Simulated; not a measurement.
Input (SVWN5/def2-TZVP):

Input for the program:
```yaml
crystal:
  periodic: [false, false, false]
  atoms:
    - {symbol: Na, position_ang: [-2.23456934, -0.77125233, 0.02929713]}
    - {symbol: Na, position_ang: [2.23433441, -0.77220909, -0.02077203]}
    - {symbol: Na, position_ang: [0.00023493, 1.54346142, -0.00852510]}
basis:
  gaussian:
    orbitals: def2-TZVP
hamiltonian:
  xc: {name: SVWN5}
magnetization: {spin_polarized: true, initial_magnetization: 1}
relax: {f_tol: 0.003, max_steps: 100}
```

Output:

```
Functional definition: SVWN5
integrals: 0.04 GiB planned
831 factors; their error is unknown
mean field: 0.27 GiB planned
mean field evaluation 1: about -13179.1166 eV, gradient 8.6e0 eV
mean field evaluation 2: about -13179.0904 eV, gradient 8.0e0 eV
mean field evaluation 4: about -13179.6242 eV, gradient 4.2e-1 eV
mean field evaluation 8: about -13179.6114 eV, gradient 1.0e-2 eV
mean field evaluation 16: about -13179.6114 eV, gradient 8.6e-5 eV
mean field evaluation 32: about -13178.9008 eV, gradient 2.2e0 eV
mean field evaluation 64: about -13177.8831 eV, gradient 1.3e0 eV
mean field -13179.61137632 eV, -484.3417846185 hartree, gradient 1.2e-5 eV, S^2 0.756088; 10 other end points of the search recorded, 0 dependent functions left out
the calculation of the forces begins
reference -13179.61142093 eV, -484.3417862578 hartree; 17, 16 occupied and 79, 80 virtual orbitals, 831 factors
relax step   1: F+E_penalty+E_count = -13179.61137632 eV  Δ(F+E_penalty+E_count) = +0.000e0 eV  max|allowed force component| = 6.030e-2 eV/Å  Δτ_max = 0.0000 Å  (172 SCF iters, accepted)
these checks for a lower state are left out or cut short: starts, cluster_reference, orbital_swaps, neighbouring_geometries, increment
integrals: 0.04 GiB planned
831 factors; their error is unknown
mean field: 0.28 GiB planned
mean field -13179.61249818 eV, -484.3418258461 hartree, gradient 2.3e-5 eV, S^2 0.755976; 0 other end points of the search recorded, 0 dependent functions left out
the calculation of the forces begins
reference -13179.61254269 eV, -484.3418274818 hartree; 17, 16 occupied and 79, 80 virtual orbitals, 831 factors
relax step   2: F+E_penalty+E_count = -13179.61249818 eV  Δ(F+E_penalty+E_count) = -1.122e-3 eV  max|allowed force component| = 5.360e-2 eV/Å  Δτ_max = 0.0169 Å  (28 SCF iters, accepted)
these checks for a lower state are left out or cut short: starts, cluster_reference, orbital_swaps, neighbouring_geometries, increment
integrals: 0.04 GiB planned
831 factors; their error is unknown
mean field: 0.28 GiB planned
mean field -13179.61632072 eV, -484.3419663218 hartree, gradient 5.3e-6 eV, S^2 0.755129; 0 other end points of the search recorded, 0 dependent functions left out
the calculation of the forces begins
reference -13179.61636434 eV, -484.3419679246 hartree; 17, 16 occupied and 79, 80 virtual orbitals, 831 factors
relax step   3: F+E_penalty+E_count = -13179.61632072 eV  Δ(F+E_penalty+E_count) = -3.823e-3 eV  max|allowed force component| = 8.021e-3 eV/Å  Δτ_max = 0.1536 Å  (33 SCF iters, accepted)
these checks for a lower state are left out or cut short: starts, cluster_reference, orbital_swaps, neighbouring_geometries, increment
integrals: 0.04 GiB planned
831 factors; their error is unknown
mean field: 0.28 GiB planned
mean field evaluation 96: about -13179.6166 eV, gradient 3.8e-3 eV
mean field -13179.61655395 eV, -484.3419748926 hartree, gradient 1.0e-5 eV, S^2 0.755256; 0 other end points of the search recorded, 0 dependent functions left out
the calculation of the forces begins
reference -13179.61659776 eV, -484.3419765026 hartree; 17, 16 occupied and 79, 80 virtual orbitals, 831 factors
relax step   4: F+E_penalty+E_count = -13179.61655395 eV  Δ(F+E_penalty+E_count) = -2.332e-4 eV  max|allowed force component| = 1.834e-3 eV/Å  Δτ_max = 0.0357 Å  (30 SCF iters, accepted)
integrals: 0.04 GiB planned
831 factors; their error is unknown
mean field: 0.28 GiB planned
mean field evaluation 128: about -13176.5803 eV, gradient 3.2e0 eV
mean field evaluation 160: about -13179.5614 eV, gradient 9.5e-1 eV
mean field -13179.61655395 eV, -484.3419748926 hartree, gradient 1.0e-5 eV, S^2 0.755256; 8 other end points of the search recorded, 0 dependent functions left out
the calculation of the forces begins
reference -13179.61659776 eV, -484.3419765026 hartree; 17, 16 occupied and 79, 80 virtual orbitals, 831 factors
Total energy: -13179.61659776 eV, -484.3419765026 hartree
Atom 0 at    -2.100002    -0.783740     0.027858 Å, force    -0.000444    -0.000917     0.000010 eV/Å
Atom 1 at     2.099764    -0.784639    -0.019196 Å, force     0.000444    -0.000917     0.000000 eV/Å
Atom 2 at     0.000239     1.568380    -0.008663 Å, force     0.000000     0.001834    -0.000010 eV/Å
Dipole moment:     0.000001     0.007809    -0.000043 e Å
```

It need not be the lowest isomer of its formula.
